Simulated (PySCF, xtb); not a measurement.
Al(H)2(iPr) (C3H9Al), SMILES C[CH](C)[AlH2].

Harmonic wavenumbers (cm⁻¹) from GFN2-xTB in xtb at its own minimum, in rising order: 52, 90, 134, 199, 211, 348, 454, 536, 603, 758, 893, 920, 970, 979, 1096, 1148, 1227, 1290, 1397, 1409, 1482, 1492, 1495, 1501, 1750, 1761, 2820, 2954, 2979, 2981, 2984, 2991, 2996.

Question: What does PBE0-D3(BJ)/def2-SVP (PySCF 2.14.0) give at its own minimum? (An estimate is asked for; the answer gives what the named calculation found.)

Answer: 54, 181, 182, 233, 274, 341, 515, 531, 620, 790, 909, 913, 957, 985, 1122, 1179, 1226, 1301, 1384, 1401, 1454, 1472, 1473, 1482, 1909, 1913, 2971, 3025, 3025, 3103, 3105, 3131, 3131. Paired by order, the mean absolute difference is 51 cm⁻¹ and the zero-point energies are 64.2 and 66.2 kcal/mol.
